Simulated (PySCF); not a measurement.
Gas-phase reaction: 2 H2CSiH2 + C4H10 (n-butane) ⇌ 2 (CH3)3Si

Energies from PySCF, thermal terms from the rigid-rotor harmonic-oscillator model, ideal gas at 1 bar. S°(298 K) at PBE0/def2-TZVP differs from the NASA 1993 table for C4H10 (n-butane) (-9 J/mol/K); whether the harmonic model or the table's entry is off was not settled. † marks an energy on the PBE0/def2-TZVP geometry and frequencies; other levels use their own. MP2 and CCSD(T) freeze the core. Open shells (unrestricted): (CH3)3Si (multiplicity 2); the rest are closed-shell singlets. B3LYP is the form with VWN-RPA correlation. H2CSiH2, (CH3)3Si: computed as isolated molecules; such fragments, hydroxides, amides, oligomers or adducts are transient or little studied in the gas. MP2 isn't extrapolated to the basis-set limit; its ΔH°(298 K) is -194.9 kJ in def2-SVP and -221.7 kJ in def2-TZVPP. CCSD(T) isn't extrapolated to the basis-set limit. The harmonic model lacks anharmonicity and excited electronic states, which grow with temperature; levels with a mode under 35 cm⁻¹ are left out. Internal rotation in C4H10 (n-butane), (CH3)3Si is treated as a harmonic vibration of one conformer, which makes the entropy rough.

```json
[
 {"level": "B3LYP/def2-TZVP†", "ΔE electronic, kJ": "-214", "ΔH°(298 K), kJ": "-194", "ΔS°(298 K), J/K": "-116", "ΔG°(600 K), kJ": "-128"},
 {"level": "CCSD(T)/def2-SVP†", "ΔE electronic, kJ": "-183", "ΔH°(298 K), kJ": "-163", "ΔS°(298 K), J/K": "-116", "ΔG°(600 K), kJ": "-96"},
 {"level": "M06-2X/def2-TZVP†", "ΔE electronic, kJ": "-256", "ΔH°(298 K), kJ": "-236", "ΔS°(298 K), J/K": "-116", "ΔG°(600 K), kJ": "-169"},
 {"level": "MP2/def2-SVP†", "ΔE electronic, kJ": "-215", "ΔH°(298 K), kJ": "-195", "ΔS°(298 K), J/K": "-116", "ΔG°(600 K), kJ": "-128"},
 {"level": "MP2/def2-TZVPP†", "ΔE electronic, kJ": "-242", "ΔH°(298 K), kJ": "-222", "ΔS°(298 K), J/K": "-116", "ΔG°(600 K), kJ": "-155"},
 {"level": "PBE0/def2-SVP†", "ΔE electronic, kJ": "-251", "ΔH°(298 K), kJ": "-231", "ΔS°(298 K), J/K": "-116", "ΔG°(600 K), kJ": "-164"},
 {"level": "PBE0/def2-TZVP", "ΔE electronic, kJ": "-264", "ΔH°(298 K), kJ": "-244", "ΔS°(298 K), J/K": "-116", "ΔG°(600 K), kJ": "-177"},
 {"level": "r2SCAN/def2-TZVP†", "ΔE electronic, kJ": "-271", "ΔH°(298 K), kJ": "-251", "ΔS°(298 K), J/K": "-116", "ΔG°(600 K), kJ": "-184"}
]
```
ΔH° is lowest at r2SCAN/def2-TZVP† and highest at CCSD(T)/def2-SVP†. No reference value is set beside these.
